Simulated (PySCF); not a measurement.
Gas-phase reaction: 4 GeH₂ + C₄H₈ (cyclic) + 4 C₃H₈ → 4 Ge(CH₃)₄

Computed with PySCF (xtb for GFN2) and rigid-rotor harmonic-oscillator thermochemistry at 1 bar. † marks an energy on the PBE0/def2-TZVP geometry and frequencies; other levels use their own. All species are closed-shell singlets. B3LYP is the form with VWN-RPA correlation. Ge: all electrons, no relativistic terms. GeH₂: computed as isolated molecules; such fragments, hydroxides, amides, oligomers or adducts are transient or little studied in the gas. The harmonic model lacks anharmonicity and excited electronic states, which grow with temperature; levels with a mode under 35 cm⁻¹ are left out. Internal rotation in C₃H₈, Ge(CH₃)₄ is treated as a harmonic vibration of one conformer, which makes the entropy rough.

ΔH° and ΔS° at 298 K: B3LYP/def2-TZVP† -916 kJ, -707 J/K; GFN2-xTB -5 kJ, -671 J/K; HF/def2-TZVP† -875 kJ, -707 J/K.

Problem. With the heat capacities included, give log10 K (1 bar) at 500, 600, 800, 1000, 2500 K from B3LYP/def2-TZVP†, GFN2-xTB, HF/def2-TZVP†.

Solution. 
| T (K) | B3LYP/def2-TZVP† | GFN2-xTB | HF/def2-TZVP† |
|---|---|---|---|
| 500 | 59.4 | -33.7 | 55.2 |
| 600 | 44.0 | -33.3 | 40.4 |
| 800 | 25.0 | -32.5 | 22.4 |
| 1000 | 13.9 | -31.7 | 11.8 |
| 2500 | -11.4 | -28.6 | -12.2 |
